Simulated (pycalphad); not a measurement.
Computed with pycalphad from the COST 507 light-alloy database (1999), at 1 atm. These are 1990s assessments: newer ones move some temperatures and phases. Phase fractions are per mole of atoms.

### Question
Give the equilibrium state of Al-6.24Sn-0.16Zn (at.%) at 267 °C.

### Answer
fcc, fraction 0.935, with 0.01 Sn, 0.14 Zn at.%; liquid, fraction 0.065, with 96.5 Sn, 0.40 Zn at.%.

### Question
Give the equilibrium state of Al-6.24Sn-0.16Zn (at.%) at 107 °C.

### Answer
```
T = 380.00 K, P = 101325 Pa, N = 1 mol of atoms
G = -11579 J/mol, H = 2080 J/mol, S = 35.94 J/(mol K)  (SER reference)
chemical potentials (J/mol): Al -11015, Sn -19737, Zn -23423
phase             fraction      x(Al)      x(Sn)      x(Zn)
FCC_A1              0.9375     0.9983   7.97e-07     0.0017
BCT_A5              0.0625     0.0015     0.9982   0.000312
```

FCC_A1 is fcc; BCT_A5 is bct (Sn).
